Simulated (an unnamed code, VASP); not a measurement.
## H2C7 (armchair C ribbon N=7 H edges) in two plane-wave programs

Wanted: the spread between two codes on one cell, functional and k mesh. Of the first pair: The structure shown is the start of the unnamed-code relaxation below; VASP solves that cell, so the two are compared at the walk's first step.

Calculated with the unnamed code; plane waves, with VASP 6.6.1 beside it; PBE.

## 1. The structure

The cell holds 18 atoms: 14 C and 4 H. Cell: a = 16.232 Å, b = 7.000 Å, c = 4.260 Å, α = 90.0°, β = 90.0°, γ = 90.0°. Vacuum lies along a and b. The structure's axis is c.

## 2. The unnamed code: relaxation, PBE

The unnamed code runs on its default PAW (the set named soft_2) files.

The two programs are compared at the cell with which this relaxation starts, whose forces are those of its first step.

input.yaml

```yaml
crystal:
  lattice:
    - [16.232, 0.0, 0.0]
    - [0.0, 7.0, 0.0]
    - [0.0, 0.0, 4.26]
  atoms:
    - { symbol: C, position: [0.272711137, 0.5, 0.0] }
    - { symbol: C, position: [0.424233571, 0.5, 0.0] }
    - { symbol: C, position: [0.575756005, 0.5, 0.0] }
    - { symbol: C, position: [0.727278439, 0.5, 0.0] }
    - { symbol: C, position: [0.272711137, 0.5, 0.333333333] }
    - { symbol: C, position: [0.424233571, 0.5, 0.333333333] }
    - { symbol: C, position: [0.575756005, 0.5, 0.333333333] }
    - { symbol: C, position: [0.727278439, 0.5, 0.333333333] }
    - { symbol: H, position: [0.21562346, 0.5, 0.458920188] }
    - { symbol: H, position: [0.784366117, 0.5, 0.458920188] }
    - { symbol: C, position: [0.348472354, 0.5, 0.5] }
    - { symbol: C, position: [0.499994788, 0.5, 0.5] }
    - { symbol: C, position: [0.651517222, 0.5, 0.5] }
    - { symbol: C, position: [0.348472354, 0.5, 0.833333333] }
    - { symbol: C, position: [0.499994788, 0.5, 0.833333333] }
    - { symbol: C, position: [0.651517222, 0.5, 0.833333333] }
    - { symbol: H, position: [0.21562346, 0.5, 0.874413146] }
    - { symbol: H, position: [0.784366117, 0.5, 0.874413146] }
kpoints:
  mp_grid: { grid: [1, 1, 19] }
scf:
  occupations: { method: fermi_dirac, width: 0.05 }
hamiltonian:
  xc: pbe
relax:
  cell: { fix: [a, b, alpha, beta, gamma] }
  max_steps: 60
```

Run with:

```
dft run input.yaml --threads 8 --pin off --max-ram 16384MiB --backend cpu --events-out ev --progress --plain --runs-dir out
```

Numbers of over 12 decimals in the logs are rounded to 6 here.

Output:

```text
Engine: dft, aarch64-unknown-linux-gnu
Pseudopotentials: kind: paw
Pseudopotential: C, paw, valence charge 4, recommended cutoff 420 eV (normal), C.paw
Pseudopotential: H, paw, valence charge 1, recommended cutoff 420 eV (normal), H.paw
Functional definition: PBE
  parameter kappa = 0.804
  parameter beta = 0.066725
  exchange = pbe_x(kappa = kappa, mu = beta*pi^2/3)
  correlation = pbe_c(beta = beta)
Crystal: 18 atoms, lattice volume = 484.038 Å³
Basis set: ecut = 420 eV, 9487 PW (Γ), exchange–correlation on 240×96×60 points (8 copies of the dense FFT grid, shifted against one another)
Bands: 48, of which v1, the nominal top of the filled ones, is band 30 counted from 1 (29 counted from 0)
Symmetry: 8 space group operations
Space group: Pmmm (ITA 47), of the structure as read, at distance tolerance 7.9e-5 Å
k-points: 10 of 19
Non-local potential: C, projectors of the file, l = 0: 2, l = 1: 2, l = 2: 1
Non-local potential: H, projectors of the file, l = 0: 2, l = 1: 1
PAW form: soft (Blöchl's): semilocal exchange-correlation on the pseudo side does not see the compensation charge
PAW one-centre angular grid: C, 110 points (default); XC on 64 Gauss nodes
PAW one-centre angular grid: H, 110 points (default); XC on 64 Gauss nodes
Initial density: superposition of atomic densities (neutral atoms: chi_scale 0, normalization atom), corrected by the library's trained network
Initial wavefunctions: pseudopotential atomic-orbital guess
Functional: x = pbe(κ = 0.804, μ = 0.219515), c = pbe(β = 0.066725)
SCF iter   1: F=—  HF=-3576.224013 eV  |F-HF|=—  |Δ(HF+E_count)|=         —  Δρ=2.51e-3  dr2=1.14e-1  ethr=1.77e-3  ⟨swp⟩=8.6  Hψ=2666  notcnv=0  defer=90
preconditioner: auto → Resta (q_TF=auto, 1.927 Å⁻¹)  ε∞=1.9  [insulator: Δε(μ)=1.483 eV  Ē_g=14.134 eV  σ=0.050 eV  W_gap=1.00  n_scr=66 (ndim 8)  ℏωp=13.1 eV  f_vac=0.631  D(μ)=0.00/eV (n_scr^D=0)  ε∞_Penn≈1.9  vacuum switching on, ρ_ref=1.4e-2 e/Å³]
SCF iter   2: F=—  HF=-3576.205329 eV  |F-HF|=—  |Δ(HF+E_count)|=   1.87e-2  Δρ=2.06e-3  dr2=3.91e-2  ethr=1.90e-4  ⟨swp⟩=2.4  Hψ=781  notcnv=0  defer=109
SCF iter   3: F=—  HF=-3576.199002 eV  |F-HF|=—  |Δ(HF+E_count)|=   6.33e-3  Δρ=9.06e-4  dr2=4.69e-3  ethr=6.51e-5  ⟨swp⟩=2.0  Hψ=631  notcnv=0  defer=109
SCF iter   4: F=—  HF=-3576.199479 eV  |F-HF|=—  |Δ(HF+E_count)|=   4.77e-4  Δρ=2.94e-4  dr2=4.41e-4  ethr=7.82e-6  ⟨swp⟩=2.7  Hψ=712  notcnv=0  defer=109
SCF iter   5: F=—  HF=-3576.199822 eV  |F-HF|=—  |Δ(HF+E_count)|=   3.43e-4  Δρ=8.18e-5  dr2=2.83e-5  ethr=7.35e-7  ⟨swp⟩=2.0  Hψ=678  notcnv=0  defer=109
SCF iter   6: F=—  HF=-3576.199915 eV  |F-HF|=—  |Δ(HF+E_count)|=   9.25e-5  Δρ=2.42e-5  dr2=2.10e-6  ethr=4.72e-8  ⟨swp⟩=2.0  Hψ=768  notcnv=0  defer=109
SCF iter   7: F=-3576.199915 eV  HF=-3576.199915 eV  |F-HF|=1.32e-7  |Δ(HF+E_count)|=   5.19e-7  Δρ=5.14e-6  dr2=8.92e-8  ethr=1.67e-10  ⟨swp⟩=3.5  Hψ=1817  notcnv=0
SCF 1 converged in 7 iterations: F = -3576.199915 eV  dr2 = 8.92e-8
  greatest PAW one-centre occupation: 0.674 electrons in one spin orbital (limit 2), on the C atom at site 6 (counted from 0), in its partial waves of l = 0
relax step   1: F+E_penalty+E_count = -3576.19991546 eV  Δ(F+E_penalty+E_count) = +0.000e0 eV  max|allowed force component| = 2.461e0 eV/Å  Δτ_max = 0.0000 Å  P = +0.466 GPa  Ω = 484.038 Å³  fix = [a, b, alpha, beta, gamma]  reactions: a +0.483, b +0.101 GPa  (7 SCF iters, dr2 threshold 1.00e-7 eV, accepted)
[...]
relax step   5: F+E_penalty+E_count = -3576.41929011 eV  Δ(F+E_penalty+E_count) = -2.157e-5 eV  max|allowed force component| = 1.766e-2 eV/Å  Δτ_max = 0.0023 Å  P = +0.042 GPa  Ω = 488.547 Å³  energy of the carried Pulay correction = -4.383e-3 eV  fix = [a, b, alpha, beta, gamma]  (6 SCF iters, dr2 threshold 8.97e-9 eV, rejected (line search))
[...]
relax step   6: F+E_penalty+E_count = -3576.41931173 eV  Δ(F+E_penalty+E_count) = -4.319e-5 eV  max|allowed force component| = 1.088e-3 eV/Å  Δτ_max = 0.0009 Å  P = +0.031 GPa  Ω = 488.563 Å³  energy of the carried Pulay correction = -4.399e-3 eV  fix = [a, b, alpha, beta, gamma]  reactions: a +0.000, b +0.090 GPa  (7 SCF iters, accepted)
[...]
relax step   7: F+E_penalty+E_count = -3576.42393289 eV  Δ(F+E_penalty+E_count) = -4.621e-3 eV  max|allowed force component| = 7.580e-4 eV/Å  Δτ_max = 0.0000 Å  P = +0.042 GPa  Ω = 488.563 Å³  fix = [a, b, alpha, beta, gamma]  reactions: a -0.002, b +0.111 GPa  stress off target by 1.68e-2 GPa on what of the cell is left free  SCF on the basis re-selected at this cell (its energy is not comparable with the rows above)  (6 SCF iters)
basis re-selected at this cell: Δ(F+E_penalty+E_count) = -4.621e-3 eV, ΔP = +0.011 GPa vs the last step (what re-selecting the basis moved, of the pressure what is left beyond the Pulay correction that the steps carried, after the strain that the cell walked since its last selection, with what the two solves' SCF thresholds leave and, on support functions, any second-order correction that the steps lacked; it is no m [...]
SCF converged after 6 iterations
Free energy (F): -3576.423933 eV
Harris-Foulkes:  -3576.423933 eV  (|F-HF|=4.46e-11)
Internal energy: -3576.423933 eV  (E = F + TS)
E sigma→0 (E₀):  -3576.423933 eV
Entropy (-TS):   -0.000000 eV (-0.000 meV/atom)
Fermi energy:    -0.951114 eV
--- Per-component energies (eV) ---
  E_band       = -588.751826
  E_kinetic    = 1323.774147
  E_local      = -11632.444571  (includes V_loc(G=0)·N_el)
  E_nonlocal   = 389.269065
  E_hartree    = 5152.218208
  E_xc         = -706.310590
  E_vxc        = -875.886968  (∫ρ·V_xc dr)
  E_paw        = -1392.964598  (= ΣΔE_a)
  E_vpaw       = -97.894538  (= ΣTr[D̂ρ^β])
  E_aug_tail   = -0.005464  (compensation charges beyond the density's cutoff)
  E_ewald      = 3290.039871
  E_smearing   = -0.000000  (= −TS)
  E_closure    = 0.000000  (closes the sum)
  Σ components = -3576.423933   (vs F -3576.423933, Δ=0.00e0)
--- Forces (eV/Å), atoms counted from 1 ---
  atom   1  C     -0.00054359     0.00000000    -0.00023551
  atom   2  C      0.00018794     0.00000000    -0.00075802
  atom   3  C     -0.00018794    -0.00000000    -0.00075802
  atom   4  C      0.00054359    -0.00000000    -0.00023551
  atom   5  C     -0.00054359     0.00000000     0.00023551
  atom   6  C      0.00018794     0.00000000     0.00075802
  atom   7  C     -0.00018794    -0.00000000     0.00075802
  atom   8  C      0.00054359    -0.00000000     0.00023551
  atom   9  H      0.00035685     0.00000000     0.00001460
  atom  10  H     -0.00035685    -0.00000000     0.00001460
  atom  11  C      0.00034399     0.00000000    -0.00020586
  atom  12  C     -0.00000000     0.00000000     0.00036841
  atom  13  C     -0.00034399     0.00000000    -0.00020586
  atom  14  C      0.00034399    -0.00000000     0.00020586
  atom  15  C      0.00000000    -0.00000000    -0.00036841
  atom  16  C     -0.00034399    -0.00000000     0.00020586
  atom  17  H      0.00035685     0.00000000    -0.00001460
  atom  18  H     -0.00035685    -0.00000000    -0.00001460
  max |Σ_I F_I| component: 1.12e-19 eV/Å
--- Stress (GPa, compression-positive) ---
       -0.002150       0.000000      -0.000000
        0.000000       0.111120       0.000000
       -0.000000       0.000000       0.016807
  P = ⅓ Tr σ = 0.0419 GPa (0.419 kbar)
--- Relaxed structure (6 steps of the walk, 5 accepted, 1 SCFs on fresh bases) ---
  F+E_penalty+E_count = -3576.42393289 eV   max|allowed force component| = 7.580e-4 eV/Å   (the final SCF, on the basis selected at the relaxed cell)
  cell:  # Å, volume = 488.5629 Å³
    - [16.232, 0.0, 0.0]
    - [0.0, 7.0, 0.0]
    - [0.0, 0.0, 4.299822]
  atoms:
    - { symbol: C, position: [0.273844, 0.5, 0.00736702] }
    - { symbol: C, position: [0.423836, 0.5, -0.000256688] }
    - { symbol: C, position: [0.576164, 0.5, -0.000256688] }
    - { symbol: C, position: [0.726156, 0.5, 0.00736702] }
    - { symbol: C, position: [0.273844, 0.5, 0.325966] }
    - { symbol: C, position: [0.423836, 0.5, 0.333590] }
    - { symbol: C, position: [0.576164, 0.5, 0.333590] }
    - { symbol: C, position: [0.726156, 0.5, 0.325966] }
    - { symbol: H, position: [0.214811, 0.5, 0.445613] }
    - { symbol: H, position: [0.785189, 0.5, 0.445613] }
    - { symbol: C, position: [0.348110, 0.5, 0.499145] }
    - { symbol: C, position: [0.500000, 0.5, 0.501347] }
    - { symbol: C, position: [0.651890, 0.5, 0.499145] }
    - { symbol: C, position: [0.348110, 0.5, 0.834188] }
    - { symbol: C, position: [0.500000, 0.5, 0.831986] }
    - { symbol: C, position: [0.651890, 0.5, 0.834188] }
    - { symbol: H, position: [0.214811, 0.5, 0.887720] }
    - { symbol: H, position: [0.785189, 0.5, 0.887720] }
```

The job ended after 22 s (8 threads of Arm Neoverse N1, shared host).

Reading the cycles: dr2 is the Hartree energy of the density residual (eV), the measure of convergence; HF is the Harris–Foulkes estimate of the energy, which meets the free energy F at convergence.

(Part 1 of 2 ends here.)

[Lines on the potential files, build, host, timing and source positions are cut from VASP's logs without a mark.]

[Logs are printed without paths, hosts, clocks, repeated set-up lines and the standing remarks that a program may print on its own settings, such as how far it seeks lower states.]

[Hosts, paths, dates, database ids (printed as entryN), source tags and the programs' standing remarks are cut or masked in the printed files.]

[VASP runs that did not converge can be left out without a line of their own.]
